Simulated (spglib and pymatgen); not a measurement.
# Y$_{5}$Ge$_{4}$ in Pnma

```cif
data_Ge16Y20
_chemical_formula_sum 'Y20 Ge16'
_space_group_name_H-M_alt 'Pnma'
_space_group_IT_number 62
_space_group_name_Hall '-P 2ac 2n'
_cell_length_a 7.66601
_cell_length_b 14.71929
_cell_length_c 7.72589
_cell_angle_alpha 90.000
_cell_angle_beta 90.000
_cell_angle_gamma 90.000
loop_
_atom_site_label
_atom_site_type_symbol
_atom_site_symmetry_multiplicity
_atom_site_Wyckoff_symbol
_atom_site_fract_x
_atom_site_fract_y
_atom_site_fract_z
_atom_site_occupancy
Y1 Y 4 c 0.21851 0.25000 0.49720 1
Y2 Y 8 d 0.38311 0.11568 0.15913 1
Y3 Y 8 d 0.03562 0.10295 0.82554 1
Ge1 Ge 4 c 0.16043 0.75000 0.36316 1
Ge2 Ge 4 c 0.08763 0.25000 0.11774 1
Ge3 Ge 8 d 0.22542 0.04565 0.47109 1
```

**Question.** Do the factor-group analysis of the Γ-point phonons.

**Answer.** Point group mmm, 36 atoms in the primitive cell, 108 modes. Γ = 15Ag + 12B1g + 15B2g + 12B3g + 12Au + 15B1u + 12B2u + 15B3u. Acoustic: B1u + B2u + B3u. IR active: 14B1u + 11B2u + 14B3u. Raman active: 15Ag + 12B1g + 15B2g + 12B3g. Silent: 12Au. (Labels as in phonopy's character tables, standard setting.)

**Question.** Can this crystal be polar, piezoelectric or chiral, and how many independent tensor components has it?

**Answer.** 
- Point group: mmm
- Centre of inversion: yes
- Chiral (Sohncke) group: no
- Spontaneous polarisation: forbidden
- Dielectric tensor: 3 independent; non-zero ε11, ε22, ε33
- Piezoelectric tensor: all zero
- Elastic tensor: 9 independent; non-zero C11, C12, C13, C22, C23, C33, C44, C55, C66

(Cartesian frame: a along x, b in the xy plane; Voigt indices.)

The structure is the DFT-relaxed one (GGA, GGA+U or r2SCAN) of Materials Project entry mp-13360. Analysis: spglib and pymatgen, 0.01 Å.
